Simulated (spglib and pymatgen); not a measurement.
**ZrCuSn in Pnma**

Space group Pnma (No. 62); a = 6.694 Å, b = 4.326 Å, c = 7.718 Å, α = 90.00°, β = 90.00°, γ = 90.00°

| atom | site | symmetry | x | y | z |
|---|---|---|---|---|---|
| Zr | 4c | .m. | 0.0001 | 0.2500 | 0.2119 |
| Cu | 4c | .m. | 0.1933 | 0.7500 | 0.4128 |
| Sn | 4c | .m. | 0.2189 | 0.2500 | 0.5873 |

The cell is strained by +2 % along [111]; perpendicular directions and fractional coordinates are kept.

Task: Give the symmetry of the changed crystal and its independent sites.

Result: Triclinic, point group -1 (order 2, from 8), Pearson symbol aP12. Sites in one of the equivalent settings:

Space group P-1 (No. 2); a = 4.340 Å, b = 6.743 Å, c = 7.794 Å, α = 89.04°, β = 89.38°, γ = 89.46°

```tsv
atom	site	symmetry	x	y	z
Zr	2i	1	0.2500	0.0001	0.2119
Zr	2i	1	0.2500	0.5001	0.2881
Cu	2i	1	0.2500	0.3067	0.9128
Cu	2i	1	0.7500	0.1933	0.4128
Sn	2i	1	0.7500	0.2811	0.0873
Sn	2i	1	0.2500	0.2189	0.5873
```

Structure: Materials Project mp-1101867, relaxed with DFT. (spglib and pymatgen; tolerance 0.01 Å.)
